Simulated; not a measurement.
# Sr2C (model cell, started as antifluorite): converging a phonon calculation, part 2 of 3

How do the frequencies of Sr2C (model cell, started as antifluorite) move with q mesh, k mesh and cutoff?

DFT PBEsol, scalar-relativistic, plane waves, PAW.

So far, highest frequency on the path or at a solved wavevector (cm⁻¹): step 3 (the dispersion) 331; step 4 (q mesh 2×2×2) 331; step 5 (q mesh 3×3×3) 338. The relaxed cell has a = 6.617 Å (conventional setting).

The structure was built from a prototype and need not be the compound's stable phase.

## (7) Another k mesh, k-mesh 6×6×6, q mesh 2×2×2

The k mesh is changed to 6×6×6 on a small fixed q mesh, to find the coarsest that serves.

File input.yaml:

```yaml
crystal:
  lattice:
    - [0.0, 3.3086757633, 3.3086757633]
    - [3.3086757633, 0.0, 3.3086757633]
    - [3.3086757633, 3.3086757633, 0.0]
  atoms:
    - { symbol: C, position: [0.0, 0.0, 0.0] }
    - { symbol: Sr, position: [0.25, 0.25, 0.25] }
    - { symbol: Sr, position: [0.75, 0.75, 0.75] }
kpoints:
  mp_grid: { grid: [6, 6, 6] }
hamiltonian:
  xc: pbesol
scf:
  occupations: { method: methfessel_paxton, width: 0.2 }
output:
  eigenvalues: true
phonons:
  method: dfpt
  qmesh: [2, 2, 2]
  temperatures: { t_max: 1000, t_step: 50 }
  qpath:
    path:
      - [[0.0, 0.0, 0.0], [0.5, 0.0, 0.5], [0.625, 0.25, 0.625]]
      - [[0.375, 0.375, 0.75], [0.0, 0.0, 0.0], [0.5, 0.5, 0.5], [0.5, 0.25, 0.75], [0.5, 0.0, 0.5]]
    npoints: 10
```

On the command line:

```
$ dft run input.yaml --threads 8 --pin off --max-ram 14336MiB --backend cpu --events-out ev --progress --plain --runs-dir out
```

Numbers of over 12 decimals in the logs are rounded to 6 here.

The log of the run:

```text
[...]
Crystal: 3 atoms, lattice volume = 72.442 Å³
Basis set: ecut = 420 eV, 1411 PW (Γ), exchange–correlation on 64×64×64 points (8 copies of the dense FFT grid, shifted against one another)
Bands: 16, of which v1, the nominal top of the filled ones, is band 12 counted from 1 (11 counted from 0)
Symmetry: 48 space group operations
k-points: 16 of 216
[...]
SCF iter   1: F=—  HF=-7229.384509 eV  |F-HF|=—  |Δ(HF+E_count)|=         —  Δρ=4.85e-3  dr2=2.46e-2  ethr=1.77e-3  ⟨swp⟩=8.5  Hψ=1638  notcnv=0
[...]
SCF iter   9: F=-7229.382730 eV  HF=-7229.382730 eV  |F-HF|=1.82e-12  |Δ(HF+E_count)|=  7.91e-11  S|Δr|=    0.00e0  Δρ=8.73e-8  dr2=6.05e-12  ethr=1.00e-12  ⟨swp⟩=6.9  Hψ=1330  notcnv=0
SCF 1 converged in 9 iterations: F = -7229.382730 eV  dr2 = 6.05e-12
[...]
SCF iter   4: F=-7229.382730 eV  HF=-7229.382730 eV  |F-HF|=1.82e-12  |Δ(HF+E_count)|=  1.27e-11  S|Δr|=    0.00e0  Δρ=1.04e-7  dr2=7.23e-12  ethr=1.00e-12  ⟨swp⟩=3.8  Hψ=1007  notcnv=0
SCF 2 converged in 4 iterations: F = -7229.382730 eV  dr2 = 7.23e-12
[...]
SCF converged after 9 iterations
[...]
Free energy (F): -7229.382730 eV
[...]
Internal energy: -7229.392438 eV  (E = F + TS)
E sigma→0 (E₀):  -7229.385157 eV
Entropy (-TS):   0.009708 eV (3.236 meV/atom)
Fermi energy:    8.640049 eV
[...]
--- Band table (eV; the first three rows and the last of 16) ---
  k-point 0: bands = [... 8 lower, 0.3464, 7.1158, 7.1158, 7.1158, 8.6285, 9.8631, 9.8631, 13.9444]
  k-point 1: bands = [... 8 lower, 0.5079, 6.7562, 7.3059, 7.3059, 9.7099, 10.1177, 10.1177, 12.9444]
  k-point 2: bands = [... 8 lower, 0.8057, 6.7776, 7.7481, 7.7481, 10.8022, 10.8022, 10.8308, 12.3692]
  k-point 15: bands = [... 8 lower, 1.0239, 7.0392, 8.0514, 8.5048, 8.7496, 11.1305, 11.2656, 12.7935]
[...]
ASR residual: 1.523e-5 → 0.000e0 eV/Å²; symmetrization residual: 3.159e-7 eV/Å²
  ASR residual per site (eV/Å²): 1.52e-5 6.12e-6 6.12e-6
  Γ frequencies (cm⁻¹): 0.00 0.00 0.00 128.19 128.19 128.19 206.41 206.41 206.41
--- Phonons (arbitrary-q DFPT): 3 irreducible q on the 2×2×2 mesh ---
[...]
interpolated dispersion: 62 rows × 9 modes
[...]
```

Elapsed: 8.1 s, on 8 threads of Arm Neoverse V1, shared host; peak memory 0.59 GiB; 56 s of CPU time.

The run finished; it serves as a test, and its numbers are not taken as the result.

## (8) Another k mesh, k-mesh 8×8×8, q mesh 2×2×2

The k mesh is changed to 8×8×8 on a small fixed q mesh, to find the coarsest that serves.

Changes to input.yaml since step 7:

```diff
@@ -10,3 +10,3 @@
 kpoints:
-  mp_grid: { grid: [6, 6, 6] }
+  mp_grid: { grid: [8, 8, 8] }
 hamiltonian:
```

The log of the run:

```text
[...]
Crystal: 3 atoms, lattice volume = 72.442 Å³
Basis set: ecut = 420 eV, 1411 PW (Γ), exchange–correlation on 64×64×64 points (8 copies of the dense FFT grid, shifted against one another)
Bands: 16, of which v1, the nominal top of the filled ones, is band 12 counted from 1 (11 counted from 0)
Symmetry: 48 space group operations
k-points: 29 of 512
[...]
k-point 28: bands = [... 8 lower, 1.0332, 7.5329, 7.5329, 8.4934, 8.7810, 11.3561, 11.3561, 12.6164]
[...]
ASR residual: 4.735e-6 → 0.000e0 eV/Å²; symmetrization residual: 3.857e-7 eV/Å²
  ASR residual per site (eV/Å²): 4.73e-6 2.31e-6 2.31e-6
  Γ frequencies (cm⁻¹): 0.00 0.00 0.00 127.15 127.15 127.15 201.50 201.50 201.50
--- Phonons (arbitrary-q DFPT): 3 irreducible q on the 2×2×2 mesh ---
[...]
interpolated dispersion: 62 rows × 9 modes
[...]
[key lines of the parts left out:]
SCF converged after 10 iterations
Free energy (F): -7229.378676 eV
Fermi energy:    8.629147 eV
```

It took 14 s on 8 threads; peak memory 0.78 GiB.

Frequencies (cm⁻¹) solved at each irreducible wavevector; negative means imaginary. Frequencies by wavevector, by row:

```
q in reciprocal lattice units  star  mode 1  mode 2  mode 3  mode 4  mode 5  mode 6  mode 7  mode 8  mode 9
                        0 0 0     1       0       0       0   127.2   127.2   127.2   201.5   201.5   201.5
                     0 0 -0.5     4    95.8    99.5    99.5   116.2   116.2   125.4     190     190   320.4
                  0 -0.5 -0.5     3     -40    51.1    51.1    98.2    98.2   162.1   174.3   174.3     331
```

The highest optical mode at the zone centre (no LO-TO term) is 201.5 cm⁻¹, -1.6 cm⁻¹ against the base run.

## (9) Another k mesh, q mesh 2×2×2

The k mesh is changed to 12×12×12 on a small fixed q mesh, to find the coarsest that serves.

Changes to input.yaml since step 8:

```diff
@@ -10,3 +10,3 @@
 kpoints:
-  mp_grid: { grid: [8, 8, 8] }
+  mp_grid: { grid: [12, 12, 12] }
 hamiltonian:
```

The log of the run:

```text
[...]
Crystal: 3 atoms, lattice volume = 72.442 Å³
Basis set: ecut = 420 eV, 1411 PW (Γ), exchange–correlation on 64×64×64 points (8 copies of the dense FFT grid, shifted against one another)
Bands: 16, of which v1, the nominal top of the filled ones, is band 12 counted from 1 (11 counted from 0)
Symmetry: 48 space group operations
k-points: 72 of 1728
[...]
k-point 71: bands = [... 8 lower, 1.0303, 7.5313, 7.5313, 8.4921, 8.7803, 11.3557, 11.3557, 12.6163]
[...]
ASR residual: 6.586e-6 → 0.000e0 eV/Å²; symmetrization residual: 3.889e-7 eV/Å²
  ASR residual per site (eV/Å²): 6.59e-6 6.09e-6 6.09e-6
  Γ frequencies (cm⁻¹): 0.00 0.00 0.00 127.67 127.67 127.67 203.10 203.10 203.10
--- Phonons (arbitrary-q DFPT): 3 irreducible q on the 2×2×2 mesh ---
[...]
interpolated dispersion: 62 rows × 9 modes
[...]
[key lines of the parts left out:]
SCF converged after 10 iterations
Free energy (F): -7229.379107 eV
Fermi energy:    8.628725 eV
```

It took 39 s on 8 threads; peak memory 1.5 GiB.

Frequencies (cm⁻¹) solved at each irreducible wavevector; negative means imaginary. Frequencies by wavevector, by row:

| q in reciprocal lattice units | star | mode 1 | mode 2 | mode 3 | mode 4 | mode 5 | mode 6 | mode 7 | mode 8 | mode 9 |
| --- | --- | --- | --- | --- | --- | --- | --- | --- | --- | --- |
| 0 0 0 | 1 | 0 | 0 | 0 | 127.7 | 127.7 | 127.7 | 203.1 | 203.1 | 203.1 |
| 0 0 -0.5 | 4 | 96.2 | 99.5 | 99.5 | 116.3 | 116.3 | 125.5 | 191.3 | 191.3 | 319.9 |
| 0 -0.5 -0.5 | 3 | -39.5 | 51.3 | 51.3 | 101.5 | 101.5 | 162.1 | 175.3 | 175.3 | 331 |

The highest optical mode at the zone centre (no LO-TO term) is 203.1 cm⁻¹, +0.0 cm⁻¹ against the base run.

## (10) Another k mesh, k-mesh 18×18×18, q mesh 2×2×2

The k mesh is changed to 18×18×18 on a small fixed q mesh, to find the coarsest that serves.

Changes to input.yaml since step 9:

```diff
@@ -10,3 +10,3 @@
 kpoints:
-  mp_grid: { grid: [12, 12, 12] }
+  mp_grid: { grid: [18, 18, 18] }
 hamiltonian:
```

The log of the run:

```text
[...]
Crystal: 3 atoms, lattice volume = 72.442 Å³
Basis set: ecut = 420 eV, 1411 PW (Γ), exchange–correlation on 64×64×64 points (8 copies of the dense FFT grid, shifted against one another)
Bands: 16, of which v1, the nominal top of the filled ones, is band 12 counted from 1 (11 counted from 0)
Symmetry: 48 space group operations
k-points: 195 of 5832
[...]
k-point 194: bands = [... 8 lower, 1.0296, 7.3591, 7.7067, 8.4937, 8.7765, 11.3025, 11.3700, 12.6371]
[...]
ASR residual: 5.812e-6 → 0.000e0 eV/Å²; symmetrization residual: 5.356e-7 eV/Å²
  ASR residual per site (eV/Å²): 5.81e-6 4.01e-6 4.01e-6
  Γ frequencies (cm⁻¹): 0.00 0.00 0.00 127.65 127.65 127.65 202.99 202.99 202.99
--- Phonons (arbitrary-q DFPT): 3 irreducible q on the 2×2×2 mesh ---
[...]
interpolated dispersion: 62 rows × 9 modes
[...]
[key lines of the parts left out:]
SCF converged after 10 iterations
Free energy (F): -7229.379044 eV
Fermi energy:    8.629011 eV
```

It took 1.9 min on 8 threads; peak memory 3.9 GiB.

The highest optical mode at the zone centre (no LO-TO term) is 203.0 cm⁻¹, -0.1 cm⁻¹ against the base run.

## (11) The series together

Times are for 8 threads of Arm Neoverse V1, shared host. The runs compared:

| no. | k-mesh | lowest mode on the q mesh (acoustic modes at Γ apart) (cm⁻¹) | highest frequency on the path or at a solved wavevector (cm⁻¹) | time | memory (GiB) |
| --- | --- | --- | --- | --- | --- |
| 1 | 8×8×8 | -40.01 | 331 | 14 s | 0.78 |
| 2 | 12×12×12 | -39.48 | 331 | 39 s | 1.5 |
| 3 | 18×18×18 | -39.47 | 330.9 | 1.9 min | 3.9 |

The runs together. Phonon density of states against wavenumber; read off at these points; values in 1/cm⁻¹/cell:

| wavenumber (cm⁻¹) | 8×8×8 | 12×12×12 | 18×18×18 |
| --- | --- | --- | --- |
| -42 | 0 | - | - |
| -28 | 0.00225 | 0.00222 | 0.00221 |
| -18 | 0.00159 | 0.00148 | 0.00147 |
| -2 | 0.00176 | 0.00172 | 0.00172 |
| 8 | 0.00225 | 0.00222 | 0.00221 |
| 22 | 0.00705 | 0.00702 | 0.00699 |
| 38 | 0.0276 | 0.0267 | 0.0265 |
| 48 | 0.0462 | 0.046 | 0.0461 |
| 62 | 0.0362 | 0.0364 | 0.0364 |
| 72 | 0.0353 | 0.0354 | 0.0354 |
| 88 | 0.0396 | 0.0394 | 0.0394 |
| 98 | 0.0618 | 0.0620 | 0.0621 |
| 112 | 0.0727 | 0.0675 | 0.0679 |
| 128 | 0.107 | 0.109 | 0.109 |
| 138 | 0.0293 | 0.0300 | 0.0301 |
| 152 | 0.0317 | 0.0319 | 0.0319 |
| 162 | 0.0016 | 0.00167 | 0.00142 |
| 178 | 0.0672 | 0.0581 | 0.0592 |
| 192 | 0.0330 | 0.0341 | 0.0340 |
| 202 | 0.0390 | 0.0471 | 0.0468 |
| 218 | 0.0153 | 0.0159 | 0.0158 |
| 228 | 0.0127 | 0.0131 | 0.0130 |
| 242 | 0.00976 | 0.0100 | 0.0100 |
| 252 | 0.0077 | 0.00816 | 0.0081 |
| 268 | 0.00455 | 0.00443 | 0.00447 |
| 282 | 0.0203 | 0.0204 | 0.0205 |
| 292 | 0.0250 | 0.0252 | 0.0253 |
| 298 | 0.0273 | 0.0276 | 0.0276 |
| 308 | 0.0143 | 0.0143 | 0.0143 |
| 318 | 0.00668 | 0.00642 | 0.00634 |
| 332 | 2.0e-5 | 2.0e-5 | 2.0e-5 |

The runs together, line C. Table of partial phonon density of states, C by wavenumber; read off at these points; values in 1/cm⁻¹/cell:

```csv
wavenumber (cm⁻¹),8×8×8,12×12×12,18×18×18
-10.0,0,0,0
0.0,1.0e-5,8.8e-6,8.8e-6
10.0,3.6e-5,4.0e-5,3.4e-5
20.0,1.7e-4,1.7e-4,1.7e-4
30.0,4.3e-4,4.1e-4,4.0e-4
40.0,0.00105,1.0e-3,1.0e-3
50.0,9.0e-4,8.8e-4,8.9e-4
60.0,9.0e-4,8.6e-4,8.7e-4
70.0,9.1e-4,8.7e-4,8.7e-4
80.0,5.2e-4,5.1e-4,5.1e-4
90.0,5.1e-4,5.0e-4,5.0e-4
100.0,0.00162,9.9e-4,0.00102
110.0,0.00442,0.00377,0.00383
120.0,0.00945,0.00880,0.00887
122.0,0.00967,0.00945,0.00949
130.0,0.00600,0.00658,0.00652
140.0,5.6e-4,6.1e-4,6.0e-4
150.0,3.6e-4,3.5e-4,3.5e-4
160.0,1.5e-4,1.3e-4,1.2e-4
170.0,0.00877,0.00549,0.00564
180.0,0.0428,0.0431,0.0431
190.0,0.0330,0.0331,0.0331
197.2,0.0368,0.0360,0.0362
200.0,0.0363,0.0371,0.0372
210.0,0.0183,0.0206,0.0203
220.0,0.0167,0.0168,0.0169
230.0,0.0111,0.0109,0.0109
240.0,0.00881,0.00967,0.00953
250.0,0.00855,0.00877,0.00876
260.0,0.00460,0.00484,0.00482
270.0,0.00703,0.00700,0.00701
280.0,0.0163,0.0165,0.0165
290.0,0.0229,0.0231,0.0231
297.4,0.0266,0.0269,0.0269
300.0,0.0230,0.0232,0.0231
310.0,0.0126,0.0126,0.0126
320.0,0.00568,0.00548,0.00546
330.0,0.00116,0.00115,0.00115
340.0,0,3.8e-7,0
```

## (12) Another cutoff, cutoff 170 eV, q mesh 2×2×2

The cutoff is set to 170 eV on a small fixed q mesh.

Changes to input.yaml since step 10:

```diff
@@ -10,3 +10,3 @@
 kpoints:
-  mp_grid: { grid: [18, 18, 18] }
+  mp_grid: { grid: [12, 12, 12] }
 hamiltonian:
@@ -26 +26,3 @@
     npoints: 10
+basis:
+  ecutwfc: 170
```

The log of the run:

```text
Warning: basis.ecutwfc = 170 eV is below the records' recommended 420 eV, and the density's cutoff is lower with it unless basis.ecutrho_ratio is high enough to keep the records' density cutoff: compare with a run at a higher cutoff
[...]
Crystal: 3 atoms, lattice volume = 72.442 Å³
Basis set: ecut = 170 eV, 339 PW (Γ), exchange–correlation on 40×40×40 points (8 copies of the dense FFT grid, shifted against one another)
Bands: 16, of which v1, the nominal top of the filled ones, is band 12 counted from 1 (11 counted from 0)
Symmetry: 48 space group operations
k-points: 72 of 1728
[...]
SCF iter   1: F=—  HF=-7224.899218 eV  |F-HF|=—  |Δ(HF+E_count)|=         —  Δρ=5.06e-2  dr2=2.08e0  ethr=1.77e-3  ⟨swp⟩=5.9  Hψ=6130  notcnv=0
[...]
SCF iter  10: F=-7224.508602 eV  HF=-7224.508602 eV  |F-HF|=6.37e-12  |Δ(HF+E_count)|=  4.09e-11  S|Δr|=    0.00e0  Δρ=5.94e-8  dr2=3.50e-12  ethr=1.00e-12  ⟨swp⟩=4.3  Hψ=5071  notcnv=0
SCF 1 converged in 10 iterations: F = -7224.508602 eV  dr2 = 3.50e-12
[...]
SCF iter   3: F=-7224.508602 eV  HF=-7224.508602 eV  |F-HF|=1.82e-12  |Δ(HF+E_count)|=  5.46e-12  S|Δr|=    0.00e0  Δρ=8.19e-8  dr2=5.62e-12  ethr=1.00e-12  ⟨swp⟩=1.9  Hψ=3591  notcnv=0
SCF 2 converged in 3 iterations: F = -7224.508602 eV  dr2 = 5.62e-12
[...]
SCF converged after 10 iterations
[...]
Free energy (F): -7224.508602 eV
[...]
Internal energy: -7224.512925 eV  (E = F + TS)
E sigma→0 (E₀):  -7224.509682 eV
Entropy (-TS):   0.004323 eV (1.441 meV/atom)
Fermi energy:    8.829254 eV
[...]
--- Band table (eV; the first three rows and the last of 72) ---
  k-point 0: bands = [... 8 lower, -0.2131, 7.3108, 7.3108, 7.3108, 8.5184, 10.0516, 10.0516, 14.4577]
  k-point 1: bands = [... 8 lower, -0.1717, 7.0914, 7.3624, 7.3624, 8.9106, 10.1157, 10.1157, 14.0789]
  k-point 2: bands = [... 8 lower, -0.0644, 6.8161, 7.4605, 7.4605, 9.7070, 10.2903, 10.2903, 13.2657]
  k-point 71: bands = [... 8 lower, 0.4221, 7.6382, 7.6382, 8.5940, 8.9658, 11.5349, 11.5349, 12.7732]
[...]
ASR residual: 3.874e-5 → 0.000e0 eV/Å²; symmetrization residual: 7.396e-7 eV/Å²
  ASR residual per site (eV/Å²): 3.87e-5 3.21e-5 3.21e-5
  Γ frequencies (cm⁻¹): 0.00 0.00 0.00 130.68 130.68 130.68 149.17 149.17 149.17
--- Phonons (arbitrary-q DFPT): 3 irreducible q on the 2×2×2 mesh ---
[...]
interpolated dispersion: 62 rows × 9 modes
[...]
```

It took 12 s on 8 threads; peak memory 0.78 GiB.

The run finished; it serves as a test, and its numbers are not taken as the result.

## (13) Another cutoff, cutoff 230 eV, q mesh 2×2×2

The cutoff is set to 230 eV on a small fixed q mesh.

Changes to input.yaml since step 12:

```diff
@@ -27,2 +27,2 @@
 basis:
-  ecutwfc: 170
+  ecutwfc: 230
```

The log of the run:

```text
[...]
Crystal: 3 atoms, lattice volume = 72.442 Å³
Basis set: ecut = 230 eV, 537 PW (Γ), exchange–correlation on 48×48×48 points (8 copies of the dense FFT grid, shifted against one another)
Bands: 16, of which v1, the nominal top of the filled ones, is band 12 counted from 1 (11 counted from 0)
Symmetry: 48 space group operations
k-points: 72 of 1728
[...]
SCF iter   1: F=—  HF=-7228.565451 eV  |F-HF|=—  |Δ(HF+E_count)|=         —  Δρ=1.85e-2  dr2=3.02e-1  ethr=1.77e-3  ⟨swp⟩=7.2  Hψ=6399  notcnv=0
[...]
SCF iter   9: F=-7228.523144 eV  HF=-7228.523144 eV  |F-HF|=3.64e-12  |Δ(HF+E_count)|=  2.90e-10  S|Δr|=    0.00e0  Δρ=1.05e-7  dr2=9.88e-12  ethr=1.00e-12  ⟨swp⟩=4.2  Hψ=5887  notcnv=0
SCF 1 converged in 9 iterations: F = -7228.523144 eV  dr2 = 9.88e-12
[...]
SCF iter   3: F=-7228.523144 eV  HF=-7228.523144 eV  |F-HF|=1.82e-12  |Δ(HF+E_count)|=  9.09e-13  S|Δr|=    0.00e0  Δρ=7.31e-8  dr2=4.36e-12  ethr=1.00e-12  ⟨swp⟩=2.8  Hψ=3881  notcnv=0
SCF 2 converged in 3 iterations: F = -7228.523144 eV  dr2 = 4.36e-12
[...]
SCF converged after 9 iterations
[...]
Free energy (F): -7228.523144 eV
[...]
Internal energy: -7228.526036 eV  (E = F + TS)
E sigma→0 (E₀):  -7228.523867 eV
Entropy (-TS):   0.002892 eV (0.964 meV/atom)
Fermi energy:    8.657549 eV
[...]
--- Band table (eV; the first three rows and the last of 72) ---
  k-point 0: bands = [... 8 lower, 0.1905, 7.1513, 7.1513, 7.1513, 8.5876, 9.9237, 9.9237, 14.0817]
  k-point 1: bands = [... 8 lower, 0.2328, 6.9815, 7.1949, 7.1949, 8.9384, 9.9805, 9.9805, 13.6993]
  k-point 2: bands = [... 8 lower, 0.3467, 6.7649, 7.3286, 7.3286, 9.6969, 10.1620, 10.1620, 13.0042]
  k-point 71: bands = [... 8 lower, 0.8573, 7.5621, 7.5621, 8.5325, 8.8189, 11.4130, 11.4130, 12.6573]
[...]
ASR residual: 8.193e-5 → 0.000e0 eV/Å²; symmetrization residual: 1.582e-6 eV/Å²
  ASR residual per site (eV/Å²): 8.19e-5 1.54e-5 1.54e-5
  Γ frequencies (cm⁻¹): 0.00 0.00 0.00 130.38 130.38 130.38 228.76 228.76 228.76
--- Phonons (arbitrary-q DFPT): 3 irreducible q on the 2×2×2 mesh ---
[...]
interpolated dispersion: 62 rows × 9 modes
[...]
```

The job ended after 17 s (8 threads; peak memory 0.9 GiB; 1.9 min of CPU time).

The run finished; it serves as a test, and its numbers are not taken as the result.

## (14) Another cutoff, cutoff 290 eV, q mesh 2×2×2

The cutoff is set to 290 eV on a small fixed q mesh.

Changes to input.yaml since step 13:

```diff
@@ -27,2 +27,2 @@
 basis:
-  ecutwfc: 230
+  ecutwfc: 290
```

The log of the run:

```text
[...]
Crystal: 3 atoms, lattice volume = 72.442 Å³
Basis set: ecut = 290 eV, 869 PW (Γ), exchange–correlation on 54×54×54 points (8 copies of the dense FFT grid, shifted against one another)
Bands: 16, of which v1, the nominal top of the filled ones, is band 12 counted from 1 (11 counted from 0)
Symmetry: 48 space group operations
k-points: 72 of 1728
[...]
SCF iter   1: F=—  HF=-7229.212645 eV  |F-HF|=—  |Δ(HF+E_count)|=         —  Δρ=8.43e-3  dr2=6.89e-2  ethr=1.77e-3  ⟨swp⟩=8.3  Hψ=7172  notcnv=0
[...]
SCF iter   9: F=-7229.204426 eV  HF=-7229.204426 eV  |F-HF|=2.73e-12  |Δ(HF+E_count)|=  9.46e-11  S|Δr|=    0.00e0  Δρ=9.06e-8  dr2=7.09e-12  ethr=1.00e-12  ⟨swp⟩=6.4  Hψ=5414  notcnv=0
SCF 1 converged in 9 iterations: F = -7229.204426 eV  dr2 = 7.09e-12
[...]
SCF iter   3: F=-7229.204426 eV  HF=-7229.204426 eV  |F-HF|=1.82e-12  |Δ(HF+E_count)|=  9.09e-13  S|Δr|=    0.00e0  Δρ=4.83e-8  dr2=7.77e-13  ethr=1.00e-12  ⟨swp⟩=1.0  Hψ=2592  notcnv=0
SCF 2 converged in 3 iterations: F = -7229.204426 eV  dr2 = 7.77e-13
[...]
SCF converged after 9 iterations
[...]
Free energy (F): -7229.204426 eV
[...]
Internal energy: -7229.207722 eV  (E = F + TS)
E sigma→0 (E₀):  -7229.205250 eV
Entropy (-TS):   0.003296 eV (1.099 meV/atom)
Fermi energy:    8.635745 eV
[...]
--- Band table (eV; the first three rows and the last of 72) ---
  k-point 0: bands = [... 8 lower, 0.3041, 7.1104, 7.1104, 7.1104, 8.6176, 9.8662, 9.8662, 13.9544]
  k-point 1: bands = [... 8 lower, 0.3480, 6.9668, 7.1647, 7.1647, 8.9605, 9.9324, 9.9324, 13.6274]
  k-point 2: bands = [... 8 lower, 0.4647, 6.7569, 7.3090, 7.3090, 9.7051, 10.1229, 10.1229, 12.9534]
  k-point 71: bands = [... 8 lower, 0.9843, 7.5383, 7.5383, 8.4997, 8.7875, 11.3650, 11.3650, 12.6212]
[...]
ASR residual: 1.401e-4 → 0.000e0 eV/Å²; symmetrization residual: 3.561e-7 eV/Å²
  ASR residual per site (eV/Å²): 3.85e-5 1.40e-4 1.40e-4
  Γ frequencies (cm⁻¹): 0.00 0.00 0.00 126.67 126.67 126.67 189.84 189.84 189.84
--- Phonons (arbitrary-q DFPT): 3 irreducible q on the 2×2×2 mesh ---
[...]
interpolated dispersion: 62 rows × 9 modes
[...]
```

Wall time 24 s (8 threads); peak memory 1.1 GiB; 2.9 min of CPU time.

The run finished; it serves as a test, and its numbers are not taken as the result.

## (15) Another cutoff, cutoff 360 eV, q mesh 2×2×2

The cutoff is set to 360 eV on a small fixed q mesh.

Changes to input.yaml since step 14:

```diff
@@ -27,2 +27,2 @@
 basis:
-  ecutwfc: 290
+  ecutwfc: 360
```

The log of the run:

```text
[...]
Crystal: 3 atoms, lattice volume = 72.442 Å³
Basis set: ecut = 360 eV, 1139 PW (Γ), exchange–correlation on 60×60×60 points (8 copies of the dense FFT grid, shifted against one another)
Bands: 16, of which v1, the nominal top of the filled ones, is band 12 counted from 1 (11 counted from 0)
Symmetry: 48 space group operations
k-points: 72 of 1728
[...]
k-point 71: bands = [... 8 lower, 1.0243, 7.5314, 7.5314, 8.4928, 8.7808, 11.3564, 11.3564, 12.6167]
[...]
ASR residual: 5.675e-6 → 0.000e0 eV/Å²; symmetrization residual: 4.269e-7 eV/Å²
  ASR residual per site (eV/Å²): 5.67e-6 8.08e-7 8.08e-7
  Γ frequencies (cm⁻¹): 0.00 0.00 0.00 127.80 127.80 127.80 204.38 204.38 204.38
--- Phonons (arbitrary-q DFPT): 3 irreducible q on the 2×2×2 mesh ---
[...]
interpolated dispersion: 62 rows × 9 modes
[...]
[key lines of the parts left out:]
SCF converged after 10 iterations
Free energy (F): -7229.359282 eV
Fermi energy:    8.629255 eV
```

Elapsed: 28 s, on 8 threads; peak memory 1.3 GiB.

The highest optical mode at the zone centre (no LO-TO term) is 204.4 cm⁻¹, +1.3 cm⁻¹ against the base run.

(Continued in part 3 of 3.)

[Logs are printed without paths, hosts, clocks, repeated set-up lines and the standing remarks that a program may print on its own settings, such as how far it seeks lower states.]

[Hosts, paths, dates, database ids (printed as entryN), source tags and the programs' standing remarks are cut or masked in the printed files.]
